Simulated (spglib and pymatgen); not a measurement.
A powder of TaSe2 is trigonal.

Simulated powder pattern, Cu Kα, λ = 1.54184 Å (kinematic, ideal powder, no thermal factors, no anomalous dispersion; the 18 strongest lines at most, above 1 %, up to 2θ = 90°):

| 2θ (°) | I/Imax (%) |
|---|---|
| 13.39 | 100 |
| 29.62 | 11 |
| 29.88 | 12 |
| 30.90 | 28 |
| 31.65 | 9.2 |
| 33.58 | 64 |
| 38.85 | 42 |
| 42.05 | 35 |
| 49.31 | 22 |
| 52.39 | 35 |
| 54.33 | 18 |
| 55.58 | 9.7 |
| 63.68 | 10 |
| 67.10 | 8.5 |
| 68.54 | 8.9 |
| 69.34 | 8.2 |
| 79.89 | 21 |
| 86.92 | 9.0 |

Index the lines and give the lattice centring and cell parameters.

Centring R, a = 3.4930 Å, b = 3.4930 Å, c = 39.6849 Å, α = 90.00°, β = 90.00°, γ = 120.00°. Lines: 13.39° (0006), 29.62° (1 0 -1 1), 29.88° (0 1 -1 2), 30.90° (1 0 -1 4), 31.65° (0 1 -1 5), 33.58° (1 0 -1 7), 38.85° (0 1 -1 11), 42.05° (1 0 -1 13), 49.31° (0 1 -1 17), 52.39° (1 1 -2 0), 54.33° (1 1 -2 6), 55.58° (0 0 0 24), 63.68° (0 2 -2 7), 67.10° (2 0 -2 11), 68.54° (1 1 -2 18), 69.34° (0 2 -2 13), 79.89° (1 1 -2 24), 86.92° (2 1 -3 7). The structure behind the pattern has space group R3m, hexagonal axes (No. 160); the lines alone need not fix it.

Coordinates from mp-13870 of the Materials Project (computed, not measured). By spglib and pymatgen, symprec 0.01 Å.
